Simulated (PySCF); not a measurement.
Method: PBE-D3(BJ)/def2-TZVP // B3LYP-D3(BJ)/def2-SVP (PySCF). All species are isolated molecules in the gas phase. One relaxed conformer stands for a flexible species; it need not be the lowest. Excitations are Tamm–Dancoff values on a coarser integration grid. The basis has no diffuse functions, so Rydberg states are missing or too high.

Reference species (SMILES): `C[N](C)[SnH3]` (neutral, multiplicity 1).

```yaml
T1 excitation (TDA): 3.60 eV
HOMO: -4.70 eV
```

Changed species: `[N](C)(C)[SnH2][N](C)C` (C–N–Sn–N torsion -155°, N–Sn–N–C torsion -155°) (2 of 4 N(CH3)2 replaced by H; the reference has 3 of 4 N(CH3)2 replaced by H).

Task: Predict the effect on the T1 excitation (TDA) and HOMO.

Result: the T1 excitation (TDA) rises by 0.07 eV, to 3.67 eV; the HOMO goes up by 0.13 eV, to -4.57 eV.
